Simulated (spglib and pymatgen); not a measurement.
A powder of CeDyFe$_{4}$ is cubic.

Simulated powder pattern, Cu Kα1, λ = 1.54056 Å (kinematic, ideal powder, no thermal factors, no anomalous dispersion; the 18 strongest lines at most, above 1 %, up to 2θ = 90°):

```json
[
 {"2θ (°)": "20.96", "I/Imax (%)": "14"},
 {"2θ (°)": "34.56", "I/Imax (%)": "65"},
 {"2θ (°)": "40.77", "I/Imax (%)": "100"},
 {"2θ (°)": "42.66", "I/Imax (%)": "15"},
 {"2θ (°)": "54.48", "I/Imax (%)": "3.9"},
 {"2θ (°)": "61.92", "I/Imax (%)": "24"},
 {"2θ (°)": "66.14", "I/Imax (%)": "30"},
 {"2θ (°)": "72.89", "I/Imax (%)": "22"},
 {"2θ (°)": "76.82", "I/Imax (%)": "3.2"},
 {"2θ (°)": "83.24", "I/Imax (%)": "11"},
 {"2θ (°)": "87.04", "I/Imax (%)": "11"},
 {"2θ (°)": "88.31", "I/Imax (%)": "4.6"}
]
```

Q: Index the lines and give the lattice centring and cell parameters.

A: With 1/d² = (h² + k² + l²)/a², the values of sin²θ stand in the ratios 3 : 8 : 11 : 12 : 19 : 24 : 27 : 32 : 35 : 40 : 43 : 44. Centring F, a = 7.335 Å, b = 7.335 Å, c = 7.335 Å, α = 90.00°, β = 90.00°, γ = 90.00°. Lines: 20.96° (111), 34.56° (220), 40.77° (311), 42.66° (222), 54.48° (331), 61.92° (422), 66.14° (511)+(333), 72.89° (440), 76.82° (531), 83.24° (620), 87.04° (533), 88.31° (622). The structure behind the pattern has space group F-43m (No. 216); the lines alone need not fix it.

Structure: Materials Project mp-1226639, relaxed with DFT. (spglib and pymatgen; tolerance 0.01 Å.)
